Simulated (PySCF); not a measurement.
Gas-phase reaction: Ga2H6 + 2 N → 2 GaNH2 + 2 H

Method: PySCF energies plus ideal-gas RRHO corrections (1 bar). † marks an energy on the PBE0/def2-TZVP geometry and frequencies. MP2 and CCSD(T) freeze the core. Open shells (unrestricted): N (multiplicity 4), H (multiplicity 2); the rest are closed-shell singlets. Ga: all electrons, no relativistic terms. Ga2H6, GaNH2: computed as isolated molecules; such fragments, hydroxides, amides, oligomers or adducts are transient or little studied in the gas. MP2 isn't extrapolated to the basis-set limit; its ΔH°(298 K) is -423.1 kJ in def2-SVP and -482.7 kJ in def2-TZVPP. CCSD(T) isn't extrapolated to the basis-set limit; its ΔH°(298 K) is -366.1 kJ in def2-SVP and -407.1 kJ in def2-TZVPP. The harmonic model lacks anharmonicity and excited electronic states, which grow with temperature; levels with a mode under 35 cm⁻¹ are left out.

ΔH° and ΔS° at 298 K: CCSD(T)/def2-TZVPP† -407 kJ, 129 J/K; M06-2X/def2-TZVP† -510 kJ, 129 J/K; MP2/def2-TZVPP† -483 kJ, 129 J/K; PBE0/def2-SVP† -489 kJ, 129 J/K.

Problem. With the heat capacities included, give log10 K (1 bar) at 500, 1000, 1200, 1600, 1800 K from CCSD(T)/def2-TZVPP†, M06-2X/def2-TZVP†, MP2/def2-TZVPP†, PBE0/def2-SVP†.

Solution. 
```json
[
 {"T (K)": "500", "CCSD(T)/def2-TZVPP†": "49.3", "M06-2X/def2-TZVP†": "60.0", "MP2/def2-TZVPP†": "57.2", "PBE0/def2-SVP†": "57.9"},
 {"T (K)": "1000", "CCSD(T)/def2-TZVPP†": "28.0", "M06-2X/def2-TZVP†": "33.4", "MP2/def2-TZVPP†": "32.0", "PBE0/def2-SVP†": "32.3"},
 {"T (K)": "1200", "CCSD(T)/def2-TZVPP†": "24.4", "M06-2X/def2-TZVP†": "28.9", "MP2/def2-TZVPP†": "27.7", "PBE0/def2-SVP†": "28.0"},
 {"T (K)": "1600", "CCSD(T)/def2-TZVPP†": "19.8", "M06-2X/def2-TZVP†": "23.2", "MP2/def2-TZVPP†": "22.3", "PBE0/def2-SVP†": "22.5"},
 {"T (K)": "1800", "CCSD(T)/def2-TZVPP†": "18.2", "M06-2X/def2-TZVP†": "21.2", "MP2/def2-TZVPP†": "20.4", "PBE0/def2-SVP†": "20.6"}
]
```
